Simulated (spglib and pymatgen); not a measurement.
Space group P4/nmm, origin choice 1 (No. 129); a = b = 4.0023 Å, c = 9.0211 Å, α = β = γ = 90.00°

```tsv
atom	site	symmetry	x	y	z
Gd	2c	4mm	0.5000	0.0000	0.1258
Zn	2b	-4m2	0.5000	0.5000	0.5000
As	2c	4mm	0.0000	0.5000	0.3217
O	2a	-4m2	0.0000	0.0000	0.0000
```

### Question
List all atoms of the conventional cell.

### Answer
8 atoms, in fractional coordinates:

```tsv
atom	x	y	z
Gd	0.0000	0.5000	0.8742
Gd	0.5000	0.0000	0.1258
Zn	0.0000	0.0000	0.5000
Zn	0.5000	0.5000	0.5000
As	0.0000	0.5000	0.3217
As	0.5000	0.0000	0.6783
O	0.0000	0.0000	0.0000
O	0.5000	0.5000	0.0000
```

Structure: Materials Project mp-1078542, relaxed with DFT. Analysis: spglib and pymatgen, 0.01 Å.
